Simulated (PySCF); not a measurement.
Gas-phase reaction: 2 SiH₂F + H₂ = 2 SiH₃F

Energies from PySCF (xtb for GFN2), thermal terms from the rigid-rotor harmonic-oscillator model, ideal gas at 1 bar. † marks an energy on the PBE0/def2-TZVP geometry and frequencies; other levels use their own. CCSD(T) freezes the core. 6-31G* has spherical d functions here. Open shells (unrestricted): SiH₂F (multiplicity 2); the rest are closed-shell singlets. GFN2 has no spin-polarisation term. SiH₂F: computed as isolated molecules; such fragments, hydroxides, amides, oligomers or adducts are transient or little studied in the gas. CCSD(T) isn't extrapolated to the basis-set limit; its ΔH°(298 K) is -350.6 kJ in def2-SVP and -351.8 kJ in def2-TZVPP. The harmonic model lacks anharmonicity and excited electronic states, which grow with temperature; levels with a mode under 35 cm⁻¹ are left out.

ΔH° and ΔS° at 298 K: BLYP/def2-TZVP† -316 kJ, -153 J/K; CCSD(T)/def2-SVP† -351 kJ, -153 J/K; GFN2-xTB -448 kJ, -153 J/K; HF/6-31G* -307 kJ, -153 J/K.

**Question.** With the heat capacities included, give log10 K (1 bar) at 500, 800, 1000, 1200, 2000 K from BLYP/def2-TZVP†, CCSD(T)/def2-SVP†, GFN2-xTB, HF/6-31G*.

**Answer.** 
```tsv
T (K)	BLYP/def2-TZVP†	CCSD(T)/def2-SVP†	GFN2-xTB	HF/6-31G*
500	24.9	28.5	38.8	24.0
800	12.4	14.6	21.1	11.7
1000	8.2	10.0	15.2	7.7
1200	5.4	6.9	11.3	5.0
2000	-0.1	0.8	3.5	-0.4
```
